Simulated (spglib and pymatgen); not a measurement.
**Ce$_{2}$Ni$_{5}$B$_{4}$: a form to analyse**

```yaml
crystal:
  lattice:
    - [4.85174, -2.54487, 0.00000]
    - [4.85174, 2.54487, 0.00000]
    - [-3.83470, 0.00000, 5.44078]
  atoms:
    - { symbol: Ce, position: [0.72924, 0.72924, 0.65300] }
    - { symbol: Ce, position: [0.27076, 0.27076, 0.34700] }
    - { symbol: Ni, position: [0.81963, 0.32961, 0.87005] }
    - { symbol: Ni, position: [0.18037, 0.67039, 0.12995] }
    - { symbol: Ni, position: [0.67039, 0.18037, 0.12995] }
    - { symbol: Ni, position: [0.32961, 0.81963, 0.87005] }
    - { symbol: Ni, position: [0.00000, 0.00000, 0.50000] }
    - { symbol: B, position: [0.22148, 0.22148, 0.83809] }
    - { symbol: B, position: [0.77852, 0.77852, 0.16191] }
    - { symbol: B, position: [0.59968, 0.59968, 0.14460] }
    - { symbol: B, position: [0.40032, 0.40032, 0.85540] }
```

### Question
Convert this structure to an XYZ file.

### Answer

```xyz
11
Lattice="4.8517 -2.5449 0.0000 4.8517 2.5449 0.0000 -3.8347 0.0000 5.4408" Properties=species:S:1:pos:R:3 pbc="T T T"
Ce     4.5721     0.0000     3.5528
Ce     1.2967     0.0000     1.8879
Ni     2.2394    -1.2470     4.7337
Ni     3.6293     1.2470     0.7070
Ni     3.6293    -1.2470     0.7070
Ni     2.2394     1.2470     4.7337
Ni    -1.9174     0.0000     2.7204
B     -1.0647     0.0000     4.5599
B      6.9335     0.0000     0.8809
B      5.2645     0.0000     0.7867
B      0.6043     0.0000     4.6540
```

Structure: Materials Project mp-1095458, relaxed with DFT. (spglib and pymatgen; tolerance 0.01 Å.)
